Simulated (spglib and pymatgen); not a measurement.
## GdAl in Pm-3m

Space group Pm-3m (No. 221); a = b = c = 3.6280 Å, α = β = γ = 90.00°

```
atom  site  symmetry       x       y       z
----  ----  --------  ------  ------  ------
Gd      1a      m-3m  0.0000  0.0000  0.0000
Al      1b      m-3m  0.5000  0.5000  0.5000
```

Problem. Do the factor-group analysis of the Γ-point phonons.

Solution. Point group m-3m, 2 atoms in the primitive cell, 6 modes. Γ = 2T1u. Acoustic: T1u. IR active: T1u. Raman active: none. Silent: none. (Labels as in phonopy's character tables, standard setting.)

Coordinates from mp-12753 of the Materials Project (computed, not measured). (spglib and pymatgen; tolerance 0.01 Å.)
